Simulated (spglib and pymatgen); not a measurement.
CrBrO in Pmmn

Space group Pmmn, origin choice 1 (No. 59); a = 3.3527 Å, b = 3.9488 Å, c = 8.8693 Å, α = β = γ = 90.00°

```json
[
 {"atom": "Cr", "site": "2a", "symmetry": "mm2", "x": "0.0000", "y": "0.0000", "z": "0.5945"},
 {"atom": "Br", "site": "2b", "symmetry": "mm2", "x": "0.0000", "y": "0.5000", "z": "0.1943"},
 {"atom": "O", "site": "2b", "symmetry": "mm2", "x": "0.5000", "y": "0.0000", "z": "0.4543"}
]
```

Q: Decompose the zone-centre vibrations into irreducible representations and say which are IR or Raman active.

A: Point group mmm, 6 atoms in the primitive cell, 18 modes. Γ = 3Ag + 3B2g + 3B3g + 3B1u + 3B2u + 3B3u. Acoustic: B1u + B2u + B3u. IR active: 2B1u + 2B2u + 2B3u. Raman active: 3Ag + 3B2g + 3B3g. Silent: none. (Labels as in phonopy's character tables, standard setting.)

Q: Can this crystal be polar, piezoelectric or chiral, and how many independent tensor components has it?

A: 
* **Point group**: mmm
* **Centre of inversion**: yes
* **Chiral (Sohncke) group**: no
* **Spontaneous polarisation**: forbidden
* **Dielectric tensor**: 3 independent; non-zero ε11, ε22, ε33
* **Piezoelectric tensor**: all zero
* **Elastic tensor**: 9 independent; non-zero C11, C12, C13, C22, C23, C33, C44, C55, C66

(Cartesian frame: a along x, b in the xy plane; Voigt indices.)

Structure: Materials Project mp-27842, relaxed with DFT. By spglib and pymatgen, symprec 0.01 Å.
